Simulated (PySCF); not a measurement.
SiBr₃, SMILES Br[Si](Br)Br, multiplicity 2.

Coordinates come from a r2SCAN-D4/def2-SVP optimisation.

Level of theory: r2SCAN/def2-TZVP (PySCF).

The molecule is in vacuum.

Computed frontier levels, dipole moment and polarisability:
| Quantity | Result |
|---|---|
| α spin, highest occupied and lowest empty level | -6.20 and -1.72 eV |
| β spin, highest occupied and lowest empty level | -7.69 and -4.12 eV |
| dipole moment | 0.43 D |
| quadrupole, principal values (traceless, Buckingham form, about the centre of nuclear charge) | -0.37, -0.37, 0.73 D·Å |
| mean static polarisability | 86.7 bohr³ (12.85 Å³) |
| polarisability, principal values | 62.2, 99.0, 99.0 bohr³ |
| ⟨S²⟩ | 0.754 (pure state 0.75) |
